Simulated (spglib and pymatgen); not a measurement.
# CeNi$_{9}$Ge$_{4}$: a form to analyse

A powder of CeNi$_{9}$Ge$_{4}$ is tetragonal.

Simulated powder pattern, Mo Kα, λ = 0.71073 Å (kinematic, ideal powder, no thermal factors, no anomalous dispersion; the 18 strongest lines at most, above 1 %, up to 2θ = 45°):

```tsv
2θ (°)	I/Imax (%)
15.75	26
16.14	23
16.27	31
17.36	53
17.71	100
20.96	70
21.35	53
21.55	59
21.88	18
22.24	12
23.08	16
24.98	20
26.05	14
32.70	13
33.09	12
35.87	20
41.77	13
42.82	13
```

Problem. Assign Miller indices and find the cell.

Solution. Centring I, a = 7.9434 Å, b = 7.9434 Å, c = 11.7002 Å, α = 90.00°, β = 90.00°, γ = 90.00°. Lines: 15.75° (114), 16.14° (222), 16.27° (310), 17.36° (204), 17.71° (312), 20.96° (215), 21.35° (323), 21.55° (411), 21.88° (330), 22.24° (116), 23.08° (420), 24.98° (404), 26.05° (334), 32.70° (417), 33.09° (525), 35.87° (624), 41.77° (538), 42.82° (716)+(556). The structure behind the pattern has space group I4/mcm (No. 140); the lines alone need not fix it.

The structure is the DFT-relaxed one (GGA, GGA+U or r2SCAN) of Materials Project entry mp-1193206. By spglib and pymatgen, symprec 0.01 Å.
